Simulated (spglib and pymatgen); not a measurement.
**Tl3FeCl5: one structure**

A powder of Tl₃FeCl₅ is tetragonal.

Simulated powder pattern, Cu Kα1, λ = 1.54056 Å (kinematic, ideal powder, no thermal factors, no anomalous dispersion; the 18 strongest lines at most, above 1 %, up to 2θ = 90°):

```tsv
2θ (°)	I/Imax (%)
19.31	33
24.45	56
24.48	65
24.58	41
30.05	21
30.12	100
33.70	48
39.20	18
39.25	24
42.16	27
43.21	21
44.89	20
47.56	18
48.44	17
55.02	15
58.18	15
60.42	16
62.50	16
```

**Question.** What lattice and cell parameters give these lines?

**Answer.** Centring I, a = b = 8.403 Å, c = 14.474 Å, α = β = γ = 90.00°. Lines: 19.31° (112), 24.45° (211), 24.48° (202), 24.58° (004), 30.05° (220), 30.12° (213), 33.70° (310), 39.20° (224), 39.25° (215), 42.16° (314), 43.21° (206), 44.89° (402), 47.56° (332), 48.44° (413), 55.02° (424), 58.18° (406), 60.42° (336), 62.50° (523). The structure behind the pattern has space group I4/mcm (No. 140); the lines alone need not fix it.

Structure: Materials Project mp-27334, relaxed with DFT. By spglib and pymatgen, symprec 0.01 Å.
